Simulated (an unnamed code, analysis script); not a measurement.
# CaIrO3: spin spirals and exchange

Aim: the energy of CaIrO3 as its moments wind into spirals of wavevector q.

Calculated with the unnamed code; PBE with U = 2 eV on Ir d, PAW set soft_2.

### 1. Set-up

Symmetry: Cmcm, No. 63, orthorhombic system. The conventional cell has a = 3.147 Å, b = 9.869 Å, c = 7.302 Å, α = 90.00°, β = 90.00°, γ = 90.00°. Nearest to Ca lie 8 O at 2.33 to 2.51 Å. Ir has 6 O at 1.97 to 2.05 Å nearest. Nearest to O lie 2 Ir at 1.97 Å and 2 Ca at 2.33 Å. O has 2 Ir at 2.05 Å and 3 Ca at 2.46 to 2.51 Å nearest. Farther neighbours and most contacts between anions are not listed.

The cell of this run holds 10 atoms, 2 of them with a starting moment; values «a cell» refer to the cell of the run in question.

### 2. Collinear start 1: ferro ++

The order that a run ends on hangs on its start, so several orders are typed and the lowest is carried on. The program's own search can turn an unstable start over.

input.yaml reads:

```yaml
crystal:
  lattice:
    - [1.5733, -4.9345, 0.0]
    - [1.5733, 4.9345, 0.0]
    - [0.0, 0.0, 7.3019]
  atoms:
    - { symbol: Ca, position: [0.2498, 0.7502, 0.25] }
    - { symbol: Ca, position: [0.7502, 0.2498, 0.75] }
    - { symbol: Ir, position: [0.0, 0.0, 0.0], spin: 1.0 }
    - { symbol: Ir, position: [0.0, 0.0, 0.5], spin: 1.0 }
    - { symbol: O, position: [0.9244, 0.0756, 0.25] }
    - { symbol: O, position: [0.0756, 0.9244, 0.75] }
    - { symbol: O, position: [0.6276, 0.3724, 0.4495] }
    - { symbol: O, position: [0.3724, 0.6276, 0.9495] }
    - { symbol: O, position: [0.3724, 0.6276, 0.5505] }
    - { symbol: O, position: [0.6276, 0.3724, 0.0505] }
magnetization:
  spin_polarized: true
kpoints:
  mp_grid: { grid: [10, 10, 4] }
hamiltonian:
  xc: pbe
  hubbard: { sites: [{ species: Ir, l: d, u_eff: 2.0 }] }
scf:
  occupations: { method: fermi_dirac, width: 0.05 }
  max_iter: 120
  convergence: { dr2_threshold: 1.0e-08 }
output:
  write_density: true
  write_potential: true
  elf: true
  volumetric_format: npy
```

Command:

```
$ dft run input.yaml --threads 1 --pin off --max-ram 4096MiB --backend cpu --events-out ev --progress --plain --runs-dir out
```

Numbers of over 12 decimals in the logs are rounded to 6 here.

What it wrote:

```text
Ca: projections on atomic orbitals take those of the free atom [Ne] 3s2 3p6 4s2, of charge +0.00 (hamiltonian.pseudopotentials.projection_atoms); the dataset's partial waves leave at most 2.9e-7 of an orbital's norm unspanned inside its sphere
Ir: projections on atomic orbitals take those of the free atom [Kr 4d10 4f14] 5s2 5p6 5d7 6s2, of charge +0.00 (hamiltonian.pseudopotentials.projection_atoms); the dataset's partial waves leave at most 8.4e-5 of an orbital's norm unspanned inside its sphere
O: projections on atomic orbitals take those of the free atom [He] 2s2 2p4, of charge +0.00 (hamiltonian.pseudopotentials.projection_atoms); the dataset's partial waves leave at most 1.9e-8 of an orbital's norm unspanned inside its sphere
Engine: dft, aarch64-unknown-linux-gnu
Pseudopotentials: kind: paw
Pseudopotential: Ca, paw, valence charge 10, recommended cutoff 420 eV (normal), Ca.paw
Pseudopotential: Ir, paw, valence charge 17, recommended cutoff 420 eV (normal), Ir.paw
Pseudopotential: O, paw, valence charge 6, recommended cutoff 420 eV (normal), O.paw
Functional definition: PBE
  parameter kappa = 0.804
  parameter beta = 0.066725
  exchange = pbe_x(kappa = kappa, mu = beta*pi^2/3)
  correlation = pbe_c(beta = beta)
Crystal: 10 atoms, lattice volume = 113.376 Å³
Basis set: ecut = 420 eV, 2201 PW (Γ)
Bands: 56, of which v1, the nominal top of the filled ones, is band 45 counted from 1 (44 counted from 0)
Symmetry: 8 space group operations
Space group: Cmcm (ITA 63), of the structure as read, at distance tolerance 4.8e-5 Å
Magnetic group: BNS 63.457 (UNI 555), of the structure as read, at distance tolerance 4.8e-5 Å
k-points: 93 of 400
Non-local potential: Ca, projectors of the file, l = 0: 3, l = 1: 2, l = 2: 2
Non-local potential: Ir, projectors of the file, l = 0: 3, l = 1: 2, l = 2: 2, l = 3: 1
Non-local potential: O, projectors of the file, l = 0: 2, l = 1: 2, l = 2: 1
PAW form: soft (Blöchl's): semilocal exchange-correlation on the pseudo side does not see the compensation charge
PAW one-centre angular grid: Ca, 110 points (default); XC on 64 Gauss nodes
PAW one-centre angular grid: Ir, 590 points (default); XC on 64 Gauss nodes
PAW one-centre angular grid: O, 110 points (default); XC on 64 Gauss nodes
Initial density: superposition of atomic densities (chi_scale 0.1, normalization cell, long waves kept (reshape's long-wave potential 0.04 eV rms))
Starting moments: Σ|m| = 2 μB on 2 of 10 sites
Initial wavefunctions: pseudopotential atomic-orbital guess
Functional: x = pbe(κ = 0.804, μ = 0.219515), c = pbe(β = 0.066725)
SCF iter   1: F=—  HF=-30911.248859 eV  |F-HF|=—  |Δ(HF+E_count)|=         —  Δρ=5.65e-2 (↑5.65e-2 ↓5.19e-2)  dr2=1.76e1  dr2_m=3.64e-1  M=1.289 μB ∫|m|=1.445 μB  β_m=0.30  ethr=3.10e-3  ⟨swp⟩=9.8  Hψ=49712  notcnv=0  defer=12
preconditioner: auto → Kerker (q_TF=auto, 2.625 Å⁻¹)  [metal: Δε(μ)=0.004 eV  Ē_g=12.680 eV  σ=0.050 eV  W_gap=0.02  n_scr=30 (ndim 8)  ℏωp=29.2 eV  f_vac=0.000  D(μ)=5.86/eV (n_scr^D=58)]
spin=Collinear: Kerker preconditioning applied to the charge; magnetization (m = ρ↑ − ρ↓) channel mixes plain (no charge-response kernel on spin).
SCF iter   2: F=—  HF=-30909.693695 eV  |F-HF|=—  |Δ(HF+E_count)|=    1.56e0  Δρ=3.97e-2 (↑3.97e-2 ↓3.61e-2)  dr2=8.75e0  dr2_m=2.10e-1  M=1.349 μB ∫|m|=1.455 μB  β_m=0.30  ethr=3.10e-3  ⟨swp⟩=3.6  Hψ=19911  notcnv=0  defer=745
SCF iter   3: F=—  HF=-30907.935461 eV  |F-HF|=—  |Δ(HF+E_count)|=    1.76e0  Δρ=1.69e-2 (↑1.69e-2 ↓1.49e-2)  dr2=1.23e0  dr2_m=1.20e-1  M=1.518 μB ∫|m|=1.586 μB  β_m=0.30  ethr=3.10e-3  ⟨swp⟩=3.6  Hψ=30429  notcnv=0  defer=905
SCF iter   4: F=—  HF=-30907.799260 eV  |F-HF|=—  |Δ(HF+E_count)|=   1.36e-1  Δρ=1.27e-2 (↑1.20e-2 ↓1.27e-2)  dr2=3.11e-1  dr2_m=7.62e-2  M=1.595 μB ∫|m|=1.647 μB  β_m=0.30  ethr=1.36e-3  ⟨swp⟩=3.3  Hψ=16209  notcnv=0  defer=935
SCF iter   5: F=—  HF=-30907.805115 eV  |F-HF|=—  |Δ(HF+E_count)|=   5.86e-3  Δρ=7.74e-3 (↑6.99e-3 ↓7.74e-3)  dr2=4.09e-2  dr2_m=4.57e-2  M=1.583 μB ∫|m|=1.629 μB  β_m=0.30  ethr=3.46e-4  ⟨swp⟩=2.7  Hψ=18451  notcnv=0  defer=971
SCF iter   6: F=—  HF=-30907.852557 eV  |F-HF|=—  |Δ(HF+E_count)|=   4.74e-2  Δρ=5.69e-3 (↑5.62e-3 ↓5.69e-3)  dr2=1.81e-2  dr2_m=2.84e-2  M=1.631 μB ∫|m|=1.671 μB  β_m=1.00  ethr=4.55e-5  ⟨swp⟩=1.2  Hψ=10250  notcnv=0  defer=971
SCF iter   7: F=—  HF=-30907.886156 eV  |F-HF|=—  |Δ(HF+E_count)|=   3.36e-2  Δρ=2.27e-3 (↑2.18e-3 ↓2.27e-3)  dr2=4.66e-3  dr2_m=3.73e-3  M=1.741 μB ∫|m|=1.779 μB  β_m=1.00  ethr=2.01e-5  ⟨swp⟩=2.0  Hψ=17399  notcnv=0  defer=997
SCF iter   8: F=—  HF=-30907.902004 eV  |F-HF|=—  |Δ(HF+E_count)|=   1.58e-2  Δρ=1.33e-3 (↑1.33e-3 ↓1.27e-3)  dr2=1.38e-3  dr2_m=1.32e-3  M=1.802 μB ∫|m|=1.840 μB  β_m=1.00  ethr=5.18e-6  ⟨swp⟩=2.0  Hψ=16708  notcnv=0  defer=997
SCF iter   9: F=—  HF=-30907.911093 eV  |F-HF|=—  |Δ(HF+E_count)|=   9.09e-3  Δρ=1.05e-3 (↑1.05e-3 ↓8.28e-4)  dr2=5.94e-4  dr2_m=7.76e-4  M=1.854 μB ∫|m|=1.892 μB  β_m=1.00  ethr=1.54e-6  ⟨swp⟩=2.0  Hψ=16112  notcnv=0  defer=997
SCF iter  10: F=—  HF=-30907.916797 eV  |F-HF|=—  |Δ(HF+E_count)|=   5.70e-3  Δρ=7.18e-4 (↑6.64e-4 ↓7.18e-4)  dr2=1.19e-4  dr2_m=4.57e-4  M=1.891 μB ∫|m|=1.929 μB  β_m=1.00  ethr=6.60e-7  ⟨swp⟩=2.0  Hψ=16563  notcnv=0  defer=996
[...]
SCF iter  12: F=—  HF=-30907.923236 eV  |F-HF|=—  |Δ(HF+E_count)|=   2.61e-3  Δρ=6.04e-4 (↑3.22e-4 ↓6.04e-4)  dr2=2.02e-4  dr2_m=1.84e-4  M=1.935 μB ∫|m|=1.975 μB  β_m=0.30  ethr=1.32e-7  ⟨swp⟩=2.0  Hψ=17733  notcnv=0  defer=996
Mixer restart at iter 12: flushing history
spin-set hold released at iteration 12 (site moments contracting): the magnetisation degrees of freedom join the quasi-Newton model from the next iteration; the mixer history was flushed
SCF iter  13: F=—  HF=-30907.925047 eV  |F-HF|=—  |Δ(HF+E_count)|=   1.81e-3  Δρ=7.22e-4 (↑3.81e-4 ↓7.22e-4)  dr2=1.82e-4  dr2_m=2.81e-4  M=1.945 μB ∫|m|=1.985 μB  β_m=0.50  ethr=1.32e-7  ⟨swp⟩=2.0  Hψ=14056  notcnv=0  defer=998
SCF iter  14: F=—  HF=-30907.928288 eV  |F-HF|=—  |Δ(HF+E_count)|=   3.24e-3  Δρ=7.95e-4 (↑2.39e-4 ↓7.95e-4)  dr2=2.90e-4  dr2_m=2.48e-4  M=1.970 μB ∫|m|=2.011 μB  β_m=0.82  ethr=1.32e-7  ⟨swp⟩=2.2  Hψ=18008  notcnv=0  defer=998
SCF iter  15: F=—  HF=-30907.928993 eV  |F-HF|=—  |Δ(HF+E_count)|=   7.04e-4  Δρ=3.42e-4 (↑2.55e-4 ↓3.42e-4)  dr2=2.33e-4  dr2_m=1.40e-5  M=1.982 μB ∫|m|=2.024 μB  β_m=0.79  ethr=1.32e-7  ⟨swp⟩=2.5  Hψ=18836  notcnv=0  defer=1000
SCF iter  16: F=—  HF=-30907.928977 eV  |F-HF|=—  |Δ(HF+E_count)|=   1.55e-5  Δρ=1.05e-4 (↑5.81e-5 ↓1.05e-4)  dr2=2.80e-5  dr2_m=2.79e-6  M=1.982 μB ∫|m|=2.024 μB  β_m=0.90  ethr=1.32e-7  ⟨swp⟩=2.0  Hψ=16331  notcnv=0  defer=1002
SCF iter  17: F=—  HF=-30907.928977 eV  |F-HF|=—  |Δ(HF+E_count)|=   4.85e-7  Δρ=2.37e-5 (↑2.37e-5 ↓2.19e-5)  dr2=4.18e-6  dr2_m=2.40e-7  M=1.982 μB ∫|m|=2.025 μB  β_m=0.95  ethr=3.11e-8  ⟨swp⟩=2.3  Hψ=13443  notcnv=0  defer=1002
SCF iter  18: F=—  HF=-30907.928976 eV  |F-HF|=—  |Δ(HF+E_count)|=   5.62e-7  Δρ=8.49e-6 (↑8.49e-6 ↓6.28e-6)  dr2=5.47e-7  dr2_m=7.95e-9  M=1.982 μB ∫|m|=2.025 μB  β_m=0.97  ethr=4.64e-9  ⟨swp⟩=2.2  Hψ=13454  notcnv=0  defer=1002
SCF iter  19: F=—  HF=-30907.928976 eV  |F-HF|=—  |Δ(HF+E_count)|=   1.87e-8  Δρ=9.62e-6 (↑5.92e-6 ↓9.62e-6)  dr2=2.38e-7  dr2_m=6.80e-9  M=1.982 μB ∫|m|=2.025 μB  β_m=0.81  ethr=6.08e-10  ⟨swp⟩=2.0  Hψ=14772  notcnv=0  defer=1002
SCF iter  20: F=-30907.928976 eV  HF=-30907.928976 eV  |F-HF|=1.47e-9  |Δ(HF+E_count)|=   3.01e-8  Δρ=1.60e-6 (↑1.52e-6 ↓1.60e-6)  dr2=7.79e-9  dr2_m=6.79e-10  M=1.982 μB ∫|m|=2.025 μB  ethr=1.11e-11  ⟨swp⟩=9.7  Hψ=42156  notcnv=0
SCF 1 converged in 20 iterations: F = -30907.928976 eV  dr2 = 7.79e-9
  greatest PAW one-centre occupation: 1.000 electrons in one spin orbital (limit 2), on the Ir atom at site 3 (counted from 0), in its partial waves of l = 0
SCF converged after 20 iterations
Magnetization: 1.9822 μB (45.9911 up, 44.0089 down)
Absolute magnetization: 2.0268 μB (∫|ρ↑−ρ↓|, with the PAW one-centre terms)
Spin contamination: 0.0025 ħ² per cell (⟨S²⟩ above its minimum at these occupations)
Per-site moments (μB) at R_I (Å): [(0.00545046, 0.962500), (0.00545046, 0.962500), (0.418937, 0.813475), (0.418937, 0.813475), (0.162075, 0.813475), (0.162075, 0.813475), (0.091948, 0.845076), (0.091948, 0.845076), (0.091948, 0.845076), (0.091948, 0.845076)]
Free energy (F): -30907.928976 eV
Harris-Foulkes:  -30907.928976 eV  (|F-HF|=1.47e-9)
Internal energy: -30907.904652 eV  (E = F + TS)
E sigma→0 (E₀):  -30907.916814 eV
Entropy (-TS):   -0.024324 eV (-2.432 meV/atom)
Fermi energy:    12.581863 eV
--- Per-component energies (eV) ---
  E_band       = -632.874213
  E_kinetic    = 2856.295472
  E_local      = -6381.313573  (includes V_loc(G=0)·N_el)
  E_nonlocal   = 562.501432
  E_hartree    = 2326.011201
  E_xc         = -1253.436638
  E_vxc        = -1508.032991  (∫ρ·V_xc dr)
  E_hubbard    = 2.820780  (on-site DFT+U / exact-exchange correction)
  E_vhub       = -8.615387  (the Hubbard potential's part of the band-sum identity)
  E_paw        = -21111.393532  (= ΣΔE_a)
  E_vpaw       = -805.746240  (= ΣTr[D̂ρ^β])
  E_aug_tail   = 0.014916  (compensation charges beyond the density's cutoff)
  E_ewald      = -7909.404709
  E_smearing   = -0.024324  (= −TS)
  E_closure    = -0.000000  (closes the sum)
  Σ components = -30907.928976   (vs F -30907.928976, Δ=0.00e0)
--- Band table (eV; the first three rows and the last of 186) ---
  k-point 0 ↑: bands = [... 41 lower, 10.5945, 10.7887, 12.0829, 12.0928, 12.3494, 15.4105, 15.7918, 16.0999, ... 7 higher]
  k-point 1 ↑: bands = [... 41 lower, 10.7061, 10.8147, 12.1131, 12.1343, 12.2895, 15.4732, 15.8345, 16.0522, ... 7 higher]
  k-point 2 ↑: bands = [... 41 lower, 10.7791, 11.4907, 11.4907, 12.3024, 12.3024, 15.7968, 15.7968, 15.9409, ... 7 higher]
  k-point 92 ↓: bands = [... 41 lower, 10.7558, 12.6055, 12.6055, 12.7618, 12.7618, 16.1995, 16.1995, 16.5030, ... 7 higher]
Occupation matrices written to <dir>
```

The job ended after 2.2 min (1 thread of Arm Neoverse V2, shared host; peak memory 1.1 GiB).

Reading the cycles: dr2 is the Hartree energy of the density residual (eV), the measure of convergence; HF is the Harris–Foulkes estimate of the energy, which meets the free energy F at convergence.

It ends ferromagnetic, with 0.419 μB on the largest site.

### 3. Collinear start 2: antiferro +-

The density is converged from the given moments; the state reached depends on that start.

Edit input.yaml of step 2 so:

```diff
@@ -9,3 +9,3 @@
     - { symbol: Ir, position: [0.0, 0.0, 0.0], spin: 1.0 }
-    - { symbol: Ir, position: [0.0, 0.0, 0.5], spin: 1.0 }
+    - { symbol: Ir, position: [0.0, 0.0, 0.5], spin: -1.0 }
     - { symbol: O, position: [0.9244, 0.0756, 0.25] }
@@ -27,6 +27 @@
   convergence: { dr2_threshold: 1.0e-08 }
-output:
-  write_density: true
-  write_potential: true
-  elf: true
-  volumetric_format: npy
```

What it wrote:

```text
[...]
Crystal: 10 atoms, lattice volume = 113.376 Å³
Basis set: ecut = 420 eV, 2201 PW (Γ)
Bands: 56, of which v1, the nominal top of the filled ones, is band 45 counted from 1 (44 counted from 0)
Symmetry: 4 space group operations
[...]
k-points: 117 of 400
[...]
Starting moments: Σ|m| = 2 μB on 2 of 10 sites
[...]
Free energy (F): -30907.936339 eV
[...]
Internal energy: -30907.913354 eV  (E = F + TS)
E sigma→0 (E₀):  -30907.924846 eV
Entropy (-TS):   -0.022985 eV (-2.299 meV/atom)
Fermi energy:    12.610903 eV
[...]
Occupation matrices written to <dir>
[key lines of the parts left out:]
SCF converged after 16 iterations
Magnetization: -0.0000 μB (45.0000 up, 45.0000 down)
```

Wall time 3.3 min (1 thread); peak memory 2 GiB.

It ends antiferromagnetic, with 0.366 μB on the largest site.

### 4. Which start is lowest

```csv
typed order,atoms,final state,energy (meV/atom),largest moment (μB)
ferro ++,10,ferromagnetic,0.74,0.42
antiferro +-,10,antiferromagnetic,0.00,0.37
```

The session goes on from the lowest state with moments found, typed antiferro +-.

Spin moment in the atom's sphere by atom:

```csv
atom,spin moment in the atom's sphere (μB)
Ca1,0.000
Ca2,0.000
Ir3,0.366
Ir4,-0.366
O5,0.000
O6,0.000
O7,-0.066
O8,0.066
O9,-0.066
O10,0.066
```

Tables count atoms from 1; parts of the log count from 0.

### 5. Mesh refined

Levels at the Fermi energy are partly filled, so moments and energy differences can hang on the k-mesh, and the state is solved again on a denser one.

input.yaml, the sections that differ from step 3:

```yaml
crystal:
  lattice:
    - [1.5733, -4.9345, 0.0]
    - [1.5733, 4.9345, 0.0]
    - [0.0, 0.0, 7.3019]
  atoms:
    - { symbol: Ca, position: [0.2498, 0.7502, 0.25] }
    - { symbol: Ca, position: [0.7502, 0.2498, 0.75] }
    - { symbol: Ir, position: [0.0, 0.0, 0.0], spin: 0.37 }
    - { symbol: Ir, position: [0.0, 0.0, 0.5], spin: -0.37 }
    - { symbol: O, position: [0.9244, 0.0756, 0.25] }
    - { symbol: O, position: [0.0756, 0.9244, 0.75] }
    - { symbol: O, position: [0.6276, 0.3724, 0.4495] }
    - { symbol: O, position: [0.3724, 0.6276, 0.9495] }
    - { symbol: O, position: [0.3724, 0.6276, 0.5505] }
    - { symbol: O, position: [0.6276, 0.3724, 0.0505] }
kpoints:
  mp_grid: { grid: [13, 13, 6] }
basis:
  ecutwfc: 420.0
checkpoint:
  read: start
  write: ck
  compress: false
  write_wavefunctions: false
  write_every: 100000
# magnetization, hamiltonian, scf: as in step 3
```

Command:

```
$ dft run input.yaml --threads 4 --pin off --max-ram 16384MiB --backend cpu --events-out ev --progress --plain --runs-dir out
```

What it wrote:

```text
[...]
Free energy (F): -30907.933442 eV
[...]
Internal energy: -30907.908368 eV  (E = F + TS)
E sigma→0 (E₀):  -30907.920905 eV
Entropy (-TS):   -0.025073 eV (-2.507 meV/atom)
Fermi energy:    12.615685 eV
[...]
Occupation matrices written to <dir>
[key lines of the parts left out:]
SCF converged after 8 iterations
Magnetization: -0.0000 μB (45.0000 up, 45.0000 down)
```

Elapsed: 92 s, on 4 threads; peak memory 4.5 GiB.

Spin moment in the atom's sphere by atom:

```csv
atom,spin moment in the atom's sphere (μB)
Ca1,0.000
Ca2,0.000
Ir3,0.371
Ir4,-0.371
O5,0.000
O6,0.000
O7,-0.065
O8,0.065
O9,-0.065
O10,0.065
```

The run ends antiferromagnetic, with a net moment of 0 μB a cell.

Each spiral starts from these moments, tilted 90° from the rotation axis z (a flat spiral), with their directions locked in the turning frame; energies are taken at the locked directions, corrected for the field of the lock. Spin–orbit coupling is switched off, so the energy does not depend on how the axis lies in the crystal. The folder named start holds the saved collinear state, from which each run begins.

The runs on spinors take the mesh 12×12×4.

(Part 1 of 2 ends here.)

[Logs and program files are shortened in this print: banners, set-up blocks, solver, clock and traceback lines can be left out without a mark of their own.]

[Logs are printed without paths, hosts, clocks, repeated set-up lines and the standing remarks that a program may print on its own settings, such as how far it seeks lower states.]

[Hosts, paths, dates, database ids (printed as entryN), source tags and the programs' standing remarks are cut or masked in the printed files.]
